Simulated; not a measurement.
Input and output of a self-consistent single point for PtAl2 (I4mm, 3 atoms in the cell) (unnamed code).

Level of theory: PBE (plane waves, PAW; the unnamed code).

```
PtAl2
1.0
    0.00000     2.96387     2.96387
    2.96387     0.00000     2.96387
    2.96387     2.96387     0.00000
Al Pt
2 1
Direct
  0.25000   0.25000   0.25000
  0.75000   0.75000   0.75000
  0.00843   0.00843   0.99157
```

Reference input (self-consistent single point, DFT, PBE, plane waves, default PAW files): basis.ecutwfc = 420 eV; kpoints.mp_grid.grid = 10 10 10; hamiltonian.xc = pbe; hamiltonian.pseudopotentials = {kind: paw} (the program's default PAW files); scf.occupations.method = gaussian; scf.occupations.width = 0.1 eV. This run's input differs from it in these lines:

Input for the unnamed code:
```diff
@@ -12,3 +12,3 @@
 kpoints:
-  mp_grid: { grid: [10, 10, 10] }
+  mp_grid: { grid: [16, 16, 16] }
 hamiltonian:
@@ -17,3 +17,3 @@
 scf:
-  occupations: { method: gaussian, width: 0.1 }
+  occupations: { method: cold, width: 0.1 }
 output:
```

Output (repeated stretches shortened):

```
SCF iter   1: F=—  HF=-13600.658687 eV  |F-HF|=—  |Δ(HF+E_count)|=         —  Δρ=1.59e-3  dr2=1.21e-3  ethr=1.77e-3  ⟨swp⟩=5.2  Hψ=29115  notcnv=0
all-band conjugate gradients solve this SCF's bands
preconditioner: auto → Kerker (q_TF=auto, 2.398 Å⁻¹)
SCF iter   2: F=—  HF=-13600.659066 eV  |F-HF|=—  |Δ(HF+E_count)|=   3.78e-4  S|Δr|=    0.00e0  Δρ=8.20e-4  dr2=2.71e-4  ethr=5.06e-6  ⟨swp⟩=2.3  Hψ=11050  notcnv=0
SCF iter   3: F=—  HF=-13600.659128 eV  |F-HF|=—  |Δ(HF+E_count)|=   6.22e-5  S|Δr|=    0.00e0  Δρ=1.84e-4  dr2=1.70e-5  ethr=1.13e-6  ⟨swp⟩=2.2  Hψ=8112  notcnv=0
SCF iter   4: F=—  HF=-13600.659089 eV  |F-HF|=—  |Δ(HF+E_count)|=   3.84e-5  S|Δr|=    0.00e0  Δρ=3.96e-5  dr2=7.57e-7  ethr=7.06e-8  ⟨swp⟩=2.4  Hψ=8064  notcnv=0
SCF iter   5: F=-13600.659089 eV  HF=-13600.659089 eV  |F-HF|=1.07e-8  |Δ(HF+E_count)|=   1.83e-7  S|Δr|=    0.00e0  Δρ=8.10e-6  dr2=3.62e-8  ethr=4.17e-10  ⟨swp⟩=6.2  Hψ=25737  notcnv=0
SCF 1 converged in 5 iterations: F = -13600.659089 eV  dr2 = 3.62e-8
Stability not checked (fill_not_monotonic)
Free energy (F): -13600.659089 eV
Internal energy: -13600.659086 eV  (E = F + TS)
E sigma→0 (E₀):  -13600.659088 eV
Entropy (-TS):   -0.000003 eV (-0.001 meV/atom)
Fermi energy:    11.276846 eV
--- Forces (eV/Å), atoms counted from 1 ---
  atom   1  Al    -0.00000000     0.00000000     0.21112319
  atom   2  Al     0.00000000    -0.00000000     0.21112319
  atom   3  Pt     0.00000000     0.00000000    -0.42225204
--- Stress (GPa, compression-positive) ---
        1.381563       0.000000       0.000000
        0.000000       1.381563       0.000000
        0.000000       0.000000       1.296799
  P = ⅓ Tr σ = 1.3533 GPa (13.533 kbar)
  The stress holds the Pulay correction. Without it, at fixed plane waves, as pw.x and ABINIT print it: P = 1.2955 GPa
```

The run converged in 5 iterations. Against the reference run the free energy rises by 2.4 meV/atom, the pressure hardly changes (1.36 to 1.35 GPa) and the largest force moves little (0.421 to 0.422 eV/Å).

The starting cell has typed, rounded lattice constants, without a prior relaxation at this level. Its lattice was rescaled by up to half a per cent. One atom was moved a little off its site on purpose. Spin polarisation is off. The unnamed code's pressure includes its estimate of the finite-basis (Pulay) stress.
